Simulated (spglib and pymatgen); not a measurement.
# Tm(MnSi)2 structure problem

```cif
data_Mn4Si4Tm2
_chemical_formula_sum 'Tm2 Mn4 Si4'
_space_group_name_H-M_alt 'I4/mmm'
_space_group_IT_number 139
_space_group_name_Hall '-I 4 2'
_cell_length_a 3.84453
_cell_length_b 3.84453
_cell_length_c 10.40340
_cell_angle_alpha 90.000
_cell_angle_beta 90.000
_cell_angle_gamma 90.000
loop_
_atom_site_label
_atom_site_type_symbol
_atom_site_symmetry_multiplicity
_atom_site_Wyckoff_symbol
_atom_site_fract_x
_atom_site_fract_y
_atom_site_fract_z
_atom_site_occupancy
Tm1 Tm 2 a 0.00000 0.00000 0.00000 1
Mn1 Mn 4 d 0.00000 0.50000 0.25000 1
Si1 Si 4 e 0.00000 0.00000 0.38386 1
```

### Question
Which lines does a powder of this crystal give with neutron radiation (λ = 1.5401 Å)?

### Answer
Simulated powder pattern, neutron, λ = 1.5401 Å (kinematic, ideal powder, no thermal factors, coherent scattering alone; the 30 strongest lines at most, above 1 %, up to 2θ = 90°):

```tsv
2θ (°)	d (Å)	I/Imax (%)	hkl
17.03	5.202	81	(002)
32.91	2.718	100	(110)
34.44	2.601	6.3	(004)
34.80	2.575	49	(103)
47.23	1.922	6.3	(200)
48.38	1.879	8.0	(114)
49.77	1.830	38	(105)
50.56	1.803	43	(202)
52.73	1.734	5.8	(006)
59.75	1.546	9.9	(204)
59.99	1.540	39	(213)
63.57	1.462	1.2	(116)
67.49	1.386	1.7	(107)
69.02	1.359	3.5	(220)
71.04	1.325	44	(215)
71.68	1.315	25	(222)
72.62	1.300	1.3	(008)
73.47	1.288	14	(206)
78.60	1.216	50	(310)
79.47	1.205	6.8	(224)
79.67	1.202	13	(303)
82.05	1.173	44	(118)
86.45	1.124	2.6	(217)
88.72	1.101	7.0	(314)
89.78	1.091	17	(305)
```

The structure is the DFT-relaxed one (GGA, GGA+U or r2SCAN) of Materials Project entry mp-1207007. (spglib and pymatgen; tolerance 0.01 Å.)
